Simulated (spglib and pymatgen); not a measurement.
## Na$_{3}$HoBr$_{6}$ structure problem

This cell was written in a non-standard basis with a shifted origin.

```xyz
20
Lattice="0.1858 0.0000 10.6789 -6.9545 -7.6644 10.6789 0.0000 -7.6644 0.0000" Properties=species:S:1:pos:R:3 pbc="T T T"
Br    -0.1991    -6.7294     3.2712
Br    -3.2952    -7.6273    15.8247
Br    -1.3210    -8.5645    10.6897
Br    -3.5151    -5.7358    12.4083
Br    -3.6764    -5.6303     8.6106
Br    -1.2870    -2.7916     3.4272
Br    -4.7983   -11.4595    16.0291
Br    -1.1257    -2.8972     7.2249
Br    -4.6029    -9.4625    12.5643
Br    -4.7642    -9.5680     8.7666
Br     0.1820    -4.7323    10.4853
Br    -0.0379    -6.6238     7.0689
Ho    -5.7854   -11.9282    18.5966
Ho    -2.3081    -8.0959    13.2572
Na    -2.2193    -4.9443     5.3776
Na    -5.8783   -11.9282    13.2572
Na    -2.5828    -3.5831    10.4579
Na    -6.0600    -8.7765    15.7974
Na    -2.4010    -8.0959     7.9177
Na    -5.6965    -7.4153    10.7170
```

**Question.** What is the symmetry of this crystal? Give space group, standard cell and sites.

**Answer.** Monoclinic, point group 2/m, Pearson symbol mP20; the primitive cell holds 20 atoms. Sites, in one of the equivalent choices of origin:

Space group P2₁/c (No. 14); a = 7.140 Å, b = 7.664 Å, c = 12.744 Å, α = γ = 90.00°, β = 123.07°

| atom | site | symmetry | x | y | z |
|---|---|---|---|---|---|
| Na | 2d | -1 | 0.5000 | 0.0000 | 0.5000 |
| Na | 4e | 1 | 0.7062 | 0.0888 | 0.2379 |
| Ho | 2a | -1 | 0.0000 | 0.0000 | 0.0000 |
| Br | 4e | 1 | 0.2465 | 0.3079 | 0.0795 |
| Br | 4e | 1 | 0.0959 | 0.9389 | 0.2404 |
| Br | 4e | 1 | 0.3846 | 0.8217 | 0.0649 |

Structure: Materials Project mp-1210506, relaxed with DFT. (spglib and pymatgen; tolerance 0.01 Å.)
